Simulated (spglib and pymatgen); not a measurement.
**Li13In3: a form to analyse**

```cif
data_In24Li104
_chemical_formula_sum 'Li104 In24'
_space_group_name_H-M_alt 'Fd-3m :1'
_space_group_IT_number 227
_space_group_name_Hall 'F 4d 2 3 -1d'
_cell_length_a 13.21578
_cell_length_b 13.21578
_cell_length_c 13.21578
_cell_angle_alpha 90.000
_cell_angle_beta 90.000
_cell_angle_gamma 90.000
loop_
_atom_site_label
_atom_site_type_symbol
_atom_site_symmetry_multiplicity
_atom_site_Wyckoff_symbol
_atom_site_fract_x
_atom_site_fract_y
_atom_site_fract_z
_atom_site_occupancy
Li1 Li 8 b 0.50000 0.50000 0.50000 1
Li2 Li 16 c 0.12500 0.12500 0.12500 1
Li3 Li 32 e 0.38073 0.38073 0.38073 1
Li4 Li 48 f 0.00000 0.00000 0.24684 1
In1 In 8 a 0.00000 0.00000 0.00000 1
In2 In 16 d 0.62500 0.62500 0.62500 1
```

Problem. List the strongest reflections for Fe Kα radiation (λ = 1.93735 Å).

Solution. Simulated powder pattern, Fe Kα, λ = 1.93735 Å (kinematic, ideal powder, no thermal factors, no anomalous dispersion; the 30 strongest lines at most, above 1 %, up to 2θ = 90°):

```csv
2θ (°),d (Å),I/Imax (%),hkl
14.59,7.630,4.6,(111)
23.93,4.672,25,(220)
28.14,3.985,100,(311)
29.42,3.815,41,(222)
34.10,3.304,5.3,(400)
37.26,3.032,1.4,(331)
42.09,2.698,12,(422)
44.77,2.543,40,(511)+(333)
48.99,2.336,55,(440)
51.40,2.234,1.2,(531)
55.24,2.090,5.6,(620)
57.45,2.015,14,(533)
58.18,1.992,19,(622)
61.04,1.908,1.4,(444)
66.53,1.766,6.5,(642)
68.53,1.721,25,(731)+(553)
71.80,1.652,9.1,(800)
76.92,1.557,3.3,(822)+(660)
78.81,1.526,14,(751)+(555)
79.43,1.516,8.1,(662)
81.93,1.478,1.8,(840)
86.88,1.409,1.6,(664)
88.73,1.385,9.6,(931)
```

Coordinates from mp-510430 of the Materials Project (computed, not measured). Worked out with spglib and pymatgen to 0.01 Å.
